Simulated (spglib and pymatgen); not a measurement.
## KCuF$_{3}$ in I4/mcm

```cif
data_Cu4F12K4
_chemical_formula_sum 'K4 Cu4 F12'
_space_group_name_H-M_alt 'I4/mcm'
_space_group_IT_number 140
_space_group_name_Hall '-I 4 2c'
_cell_length_a 5.80186
_cell_length_b 5.80186
_cell_length_c 7.85767
_cell_angle_alpha 90.000
_cell_angle_beta 90.000
_cell_angle_gamma 90.000
loop_
_atom_site_label
_atom_site_type_symbol
_atom_site_symmetry_multiplicity
_atom_site_Wyckoff_symbol
_atom_site_fract_x
_atom_site_fract_y
_atom_site_fract_z
_atom_site_occupancy
K1 K 4 a 0.00000 0.00000 0.25000 1
Cu1 Cu 4 d 0.00000 0.50000 0.00000 1
F1 F 8 h 0.27109 0.22891 0.00000 1
F2 F 4 b 0.00000 0.50000 0.25000 1
```

Problem. How many optical modes are there at Γ, of which symmetry, and which show in IR and Raman spectra?

Solution. Point group 4/mmm, 10 atoms in the primitive cell, 30 modes. Γ = A1g + 2A2g + B1g + 2B2g + 3Eg + 4A2u + 2B1u + 6Eu. Acoustic: A2u + Eu. IR active: 3A2u + 5Eu. Raman active: A1g + B1g + 2B2g + 3Eg. Silent: 2A2g + 2B1u. (Labels as in phonopy's character tables, standard setting.)

Structure: Materials Project mp-669347, relaxed with DFT. By spglib and pymatgen, symprec 0.01 Å.
